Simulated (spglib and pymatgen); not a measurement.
# CeSnPt: one structure

CeSnPt: orthorhombic, a = 7.4868 Å, b = 4.6650 Å, c = 8.0304 Å, α = 90.00°, β = 90.00°, γ = 90.00°.

Task: Give the spacings of the planes (3 -2 -1) and (203) and the angle between them.

Result: d(3 -2 -1) = 1.667 Å, d(203) = 2.177 Å, angle between normals 77.3°; both lie in the zone [-6 -11 4].

Task: Compute d for (212) and (010) and their interplanar angle.

Result: d(212) = 2.361 Å, d(010) = 4.665 Å, angle between normals 59.6°; both lie in the zone [-1 0 1].

Task: Give the spacings of the planes (011) and (0 3 -1) and the angle between them.

Result: d(011) = 4.034 Å, d(0 3 -1) = 1.527 Å, angle between normals 41.1°; both lie in the zone [-1 0 0].

Coordinates from mp-20834 of the Materials Project (computed, not measured). Analysis: spglib and pymatgen, 0.01 Å.
